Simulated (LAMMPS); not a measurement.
Size series of Pd (fcc), shape sphere, heated in steps at 2.7e+12 K/s, fast enough to overshoot.

Level of theory: classical MD, pair style meam, file library.meam (library.meam-Pd); code LAMMPS.

```json
[
 {"atoms": "135", "melting temperature": "-"},
 {"atoms": "321", "melting temperature": "about 960 K (steps of 55 K)"},
 {"atoms": "959", "melting temperature": "about 1290 K (steps of 55 K)"}
]
```

Caution: the potential MEAM library.meam-Pd is a first-neighbour MEAM set with a 4 Å cutoff, used here without a parameter file and away from the static properties it was fitted to.
